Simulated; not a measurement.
**Computed paths: interstitial Cu in amorphous Si30O12N32 (a melt-quenched model of 74 atoms), charge state +1**

Defect: interstitial Cu in amorphous Si30O12N32 (a melt-quenched model of 74 atoms), charge state +1. All values below come from PBE, PAW (plane waves to 420 eV).

Settings: 74 host sites, the glass model's own volume, the Γ point alone, smearing 0.01 eV, spin-restricted, no image-charge correction. No zero-point or tunnelling terms. This is one neighbourhood of one small, fast-quenched model, and the added charge may sit on a native defect of the glass. The charge state is imposed; whether it is stable for some Fermi level was not computed. Sites that were not tried may lie lower.

Barriers: single points on a 2×2×2 k-point mesh shifted by half a step at the bands' geometries.

| Route | Start site over the lowest site run (eV) | Hop (Å) | Forward barrier (eV) | Backward barrier (eV) | Neighbours at the start | Neighbours at the saddle | Saddle order | Forward, on the band's own sampling (eV) |
|---|---|---|---|---|---|---|---|---|
| Cu moves alone to another site | 0.00 | 1.34 | 0.62 | 0.02 | N at 1.89, N at 1.95 Å | N at 1.93, N at 2.23, N at 2.37 Å | not checked | 0.61 |

Paths come from nudged elastic bands with a climbing image.   A further band (Cu moves alone to another site, 2.20 Å) gave 0.79 eV forward on its own sampling, 0.79 eV above the lowest site run, but a shoulder points to a second hump between its images, so it is not taken as a result. A further band (Cu moves alone to another site, 1.84 Å) gave 0.17 eV forward on its own sampling, 0.79 eV above the lowest site run, but a shoulder points to a second hump between its images, so it is not taken as a result.
